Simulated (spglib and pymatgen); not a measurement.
# Nd$_{2}$Fe$_{12}$P$_{7}$ structure problem

```
CELL_PARAMETERS angstrom
      9.17833     0.00000     0.00000
     -4.58917     7.94867     0.00000
      0.00000     0.00000     3.68747
ATOMIC_POSITIONS crystal
  Nd 0.00000 0.00000 0.00000
  Nd 0.66667 0.33333 0.50000
  Fe 0.38560 0.28450 0.00000
  Fe 0.89890 0.61440 0.00000
  Fe 0.71550 0.10110 0.00000
  Fe 0.61250 0.78600 0.00000
  Fe 0.17350 0.38750 0.00000
  Fe 0.21400 0.82650 0.00000
  Fe 0.75240 0.71680 0.50000
  Fe 0.96440 0.24760 0.50000
  Fe 0.28320 0.03560 0.50000
  Fe 0.42360 0.54100 0.50000
  Fe 0.11740 0.57640 0.50000
  Fe 0.45900 0.88260 0.50000
  P  0.61980 0.54500 0.00000
  P  0.92520 0.38020 0.00000
  P  0.45500 0.07480 0.00000
  P  0.73840 0.97320 0.50000
  P  0.23480 0.26160 0.50000
  P  0.02680 0.76520 0.50000
  P  0.33333 0.66667 0.00000
```

Problem. Compute the reciprocal basis b1, b2, b3 (a_i·b_j = 2π δ_ij).

Solution. rows in 1/Å:
```
0.6846  0.3952  0.0000
0.0000  0.7905  0.0000
0.0000  0.0000  1.7039
```

Zone volume 0.9220 Å⁻³.

Problem. How many irreducible k-points remain of a Γ-centred 3×3×6 mesh, with time reversal?

Solution. 12 of 54.

Structure: Materials Project mp-510028, relaxed with DFT. Analysis: spglib and pymatgen, 0.01 Å.
